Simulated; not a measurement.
Consider the energy of one form of CoO over another. The value is E(A) − E(B), in meV per atom.

A: CoO (I-4m2), 4 atoms in the cell; this is a structure built by hand that this text hasn't matched to a measured one; metallic (partly filled levels) with PBE; spin state with PBE: moments up on 1 and down on 1 atoms, net moment 0.0 μB a cell, k-point mesh 10×10×8 on the run's own vectors.
```
CELL_PARAMETERS angstrom
      3.20605     0.00000     0.00000
      0.00000     3.20605     0.00000
      0.00000     0.00000     4.40727
ATOMIC_POSITIONS crystal
  Co 0.00000 0.00000 0.00000
  O  0.50000 0.00000 0.25000
  Co 0.50000 0.50000 0.50000
  O  0.00000 0.50000 0.75000
```
Directions of the spins with PBE, in the order of the atoms (0 for none): + 0 - 0.

B: CoO (R-3m), 4 atoms in the cell; metallic (partly filled levels) with PBE; spin state with PBE: moments up on 1 and down on 1 atoms, net moment 0.0 μB a cell, k-point mesh 14×14×14 on the run's own vectors.
```
CELL_PARAMETERS angstrom
     -1.41369     2.44858     0.00000
     -2.82738     0.00000     0.00000
     -1.41369     0.81619     5.33766
ATOMIC_POSITIONS crystal
  Co 0.00000 0.00000 0.00000
  O  0.75000 0.75000 0.75000
  Co 0.50000 0.50000 0.50000
  O  0.25000 0.25000 0.25000
```
Directions of the spins with PBE, in the order of the atoms (0 for none): + 0 - 0.

Plane-wave PAW calculations with the program, its PAW set soft_1, cutoff 420 eV, 500 eV for r2SCAN. The structures are at rest with PBE; other levels are single points on them. HSE06 runs on coarser k-point meshes, mended by the PBE difference between the two meshes. Neutral cells; Fermi-Dirac smearing of at most 0.05 eV in the solids, energies taken to zero width. The lattices are those relaxed with PBE, so at other levels the solids can be strained, which adds to the spread. A dispersion term (D3(BJ), or D4 for r2SCAN) was computed beside these levels and is taken off wherever the name lacks it. Space groups of crystals are read within 0.01 Å. Nuclei at rest; no vibrational terms. No Hubbard U is applied. Spin states are those reached from the starting moments, not proven ground states. The state moves with the level: A is free of partly filled levels with r2SCAN but metallic or partly filled with PBE. The state moves with the level: A is free of partly filled levels with HSE06 but metallic or partly filled with PBE; B is free of partly filled levels with HSE06 but metallic or partly filled with PBE. The spin orders are those of the cells' starts and needn't be alike or lowest, so part of the difference is magnetic.

Q: What is the computed value (r2SCAN)?

A: -108 meV/atom for A less B, so CoO (I-4m2) (A) lies lower.

Q: What do the other levels give, and how wide is the spread?

A: 
```csv
Method,value (meV/atom),less r2SCAN
HSE06,-108,0
```

The levels shown span only 0 meV/atom, too little to tell them apart.
